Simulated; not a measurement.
Dissociation curve of SiB (cation, charge +1), lowest triplet found (which spin is the ground state isn't settled by this scan).

- UMP2 = MP2 on UHF/aug-cc-pVDZ, frozen core
- CASSCF(6,8)/aug-cc-pVDZ
- MRCISD+Q = FIC MRCISD+Q on CASSCF(6,8)/aug-cc-pVDZ, frozen core run with an electronic-structure code
- UKS-CAM-B3LYP = unrestricted CAM-B3LYP/aug-cc-pVDZ run with an electronic-structure code
- UKS-B3LYP = unrestricted B3LYP/aug-cc-pVDZ
- UKS-PBE = unrestricted PBE/aug-cc-pVDZ
- FCI = full CI/aug-cc-pVDZ, frozen core

All curves are set to zero at 2.22 Å and compared with full CI in the same basis at 2.22, 2.30, 2.44, 2.64, 2.87, 3.15, 3.46, 3.81, 4.26, 4.85, 5.62, 6.69 Å.

**Question.** Order the methods by the spread of their error (largest minus smallest) over these points.

**Answer.** MRCISD+Q has the smallest spread and UKS-PBE the largest. In order (kJ/mol): MRCISD+Q 9.31, UMP2 12.72, CASSCF(6,8) 16.03, UKS-CAM-B3LYP 36.52, UKS-B3LYP 69.47, UKS-PBE 73.15.

Errors against full CI at some of the points (kJ/mol):

| method | 2.87 Å | 3.46 Å | 4.26 Å | 5.62 Å | 6.69 Å |
|---|---|---|---|---|---|
| MRCISD+Q | -2.0 | -1.9 | 4.0 | 5.5 | 1.2 |
| UMP2 | 6.3 | 5.4 | 6.9 | -0.4 | -5.8 |
| CASSCF(6,8) | 5.8 | 8.0 | 8.2 | -1.9 | -7.5 |
| UKS-CAM-B3LYP | 10.4 | 6.4 | -4.1 | -20.0 | -26.1 |
| UKS-B3LYP | 8.6 | 1.7 | -18.1 | -47.9 | -60.8 |
| UKS-PBE | 11.4 | 9.3 | -9.9 | -45.1 | -60.9 |

The scan ran from 1.41 to 6.69 Å; beyond the distances shown full CI changes its symmetry label. The unrestricted determinant behind UMP2 is spin-contaminated at 2.04 Å (<S²> up to 2.2, against 2.00 for a pure triplet).
